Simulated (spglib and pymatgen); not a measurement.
# Co(BW)3: a form to analyse

Space group Cmcm (No. 63); a = 3.168 Å, b = 8.423 Å, c = 10.739 Å, α = 90.00°, β = 90.00°, γ = 90.00°

```tsv
atom	site	symmetry	x	y	z
Co	4b	2/m..	0.0000	0.5000	0.0000
B	4c	m2m	0.0000	0.2089	0.7500
B	8f	m..	0.0000	0.0850	0.6022
W	4c	m2m	0.0000	0.4983	0.2500
W	8f	m..	0.0000	0.2115	0.1065
```

Problem. Compute the powder pattern for Cu Kα radiation (λ = 1.54184 Å).

Solution. Simulated powder pattern, Cu Kα, λ = 1.54184 Å (kinematic, ideal powder, no thermal factors, no anomalous dispersion; the 30 strongest lines at most, above 1 %, up to 2θ = 90°):

| 2θ (°) | I/Imax (%) | hkl |
|---|---|---|
| 22.68 | 11 | (021) |
| 26.91 | 34 | (022) |
| 30.14 | 15 | (110) |
| 31.29 | 61 | (111) |
| 32.84 | 14 | (023) |
| 34.55 | 22 | (112) |
| 39.46 | 77 | (113) |
| 39.82 | 100 | (024) |
| 42.95 | 30 | (040) |
| 43.05 | 72 | (130) |
| 43.81 | 11 | (041) |
| 43.91 | 16 | (131) |
| 45.58 | 55 | (114) |
| 50.27 | 15 | (043) |
| 50.36 | 28 | (133) |
| 51.03 | 13 | (006) |
| 58.24 | 24 | (200) |
| 65.07 | 6.9 | (152) |
| 65.29 | 6.7 | (222) |
| 68.91 | 31 | (117)+(136) |
| 70.10 | 8.0 | (008) |
| 72.30 | 8.1 | (063) |
| 72.68 | 37 | (154) |
| 72.88 | 35 | (224) |
| 75.04 | 12 | (240) |
| 76.95 | 8.6 | (137) |
| 80.48 | 8.0 | (243) |
| 81.07 | 7.2 | (206) |
| 85.92 | 13 | (138) |
| 86.53 | 16 | (170) |

Structure: Materials Project mp-27768, relaxed with DFT. Analysis: spglib and pymatgen, 0.01 Å.
